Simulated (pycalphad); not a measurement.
Source of the numbers: pycalphad with the COST 507 light-alloy database (1999); pressure 1 atm. The database dates from 1999; later assessments differ in places, in temperatures and in the compounds included. Amounts are mole fractions of atoms.

Task: Give the equilibrium state of Cu-9.964Ni (wt.%) at 1400 K.

Result: fcc, fraction 0.941, with 10.2 Ni wt.%; liquid, fraction 0.059, with 6.6 Ni wt.%.
